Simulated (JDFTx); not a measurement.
CaHg2(1 0 -1 0) slab cut from bulk CaHg2 (space group P6/mmm, indices of the conventional cell, lattice of the Materials Project entry mp-11287, not re-optimised): 5 atoms in 5 planes, a 1x1 cell of 17.73 Å² (|a| = 3.582, |b| = 4.950 Å), 5.7 Å between the outermost planes, Hg outermost, slab composition CaHg4, cell height 21.7 Å, 6×4×1 k mesh, Fermi smearing 0.01 Ha, no spin polarisation. Whether this polymorph is the ambient one wasn't checked.

Method: PBE, GBRV ultrasoft potentials, plane waves to 20/100 Ha, in JDFTx (a modified build). Vacuum. The outer atoms relax from bulk positions, keeping the cell's symmetry; the lattice is not PBE's own optimum in this code, and that strain can shift the moves by a few hundredths of an ångström. Input:

```
lattice \
  6.7686210332 0.0000000000 0.0000000000 \
  0.0000000000 9.3542387654 0.0000000000 \
  0.0000000000 0.0000000000 41.0070569044
coords-type Lattice
ion Ca 0.0000000000 0.2727066700 0.0000000000 0
ion Hg 0.5000000000 0.2727066700 -0.1317010460 1
ion Hg 0.5000000000 0.7727066700 -0.0658505230 0
ion Hg 0.5000000000 0.7727066700 0.0658505230 0
ion Hg 0.5000000000 0.2727066700 0.1317010460 1
ion-species pseudo/ca_pbe_v1.upf
ion-species pseudo/hg_pbe_v1.upf
elec-cutoff 20 100
elec-ex-corr gga-PBE
coulomb-interaction Slab 001
coulomb-truncation-embed 0 0 0
kpoint-folding 6 4 1
elec-smearing Fermi 0.01
lcao-params 10
elec-n-bands 41
electronic-scf nIterations 100 energyDiffThreshold 1e-07
ionic-minimize nIterations 10 energyDiffThreshold 1e-5 knormThreshold 4e-4
dump-name vac.$VAR
dump End State Ecomponents EigStats BandEigs Forces ElecDensity IonicPositions Fillings Kpoints Dtot
```

### Question
How far do the free atoms of the upper face move along the normal, and how much energy is released?

### Answer
Hg (atom 5) 0.29 Å (positive: outward). The free energy falls by 0.097 eV per cell, 44 mJ/m².
